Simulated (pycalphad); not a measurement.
Computed with pycalphad from the COST 507 light-alloy database (1999), at 1 atm. The data set is of 1999 and partly superseded. Amounts are mole fractions of atoms. Diffusion is slow at the low end, where real alloys seldom reach equilibrium.

Problem. Give the equilibrium state of Zn-0.5239Al (wt.%) at 67 °C.

Solution. hcp (Zn), fraction 0.988, with 0.02 Al wt.%; fcc, fraction 0.012, with 97.3 Al wt.%.

Problem. Give the equilibrium state of Zn-0.5239Al (wt.%) at 407 °C.

Solution. hcp (Zn), fraction 0.919, with 0.44 Al wt.%; liquid, fraction 0.081, with 1.5 Al wt.%.
